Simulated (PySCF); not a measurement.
Precursor series W Cl-CH3. Gas-phase values, no solvent. One relaxed conformer stands for each flexible species; it need not be the lowest.

Computed with PySCF with B3LYP-D3(BJ)/def2-TZVP // PBE-D3(BJ)/def2-SVP. B3LYP has the VWN-RPA correlation part, as in Gaussian. 

```tsv
species	HOMO–LUMO gap (eV)	charge on the central atom (Mulliken) (e)	coordination number	LUMO (eV)
0 of 6 Cl replaced by CH3 ([W(Cl)6])	3.46	1.09	6	-5.47
1 of 6 Cl replaced by CH3 ([W(Cl)5(CH3)])	3.06	1.07	6	-5.10
2 of 6 Cl replaced by CH3 ([W(Cl)4(CH3)2])	3.49	1.05	6	-4.67
3 of 6 Cl replaced by CH3	4.23	1.01	6	-3.95
4 of 6 Cl replaced by CH3 ([W(Cl)2(CH3)4])	3.78	1.04	6	-3.86
5 of 6 Cl replaced by CH3	4.34	1.05	6	-2.99
6 of 6 Cl replaced by CH3 ([W(CH3)6])	4.62	1.13	6	-2.22
```
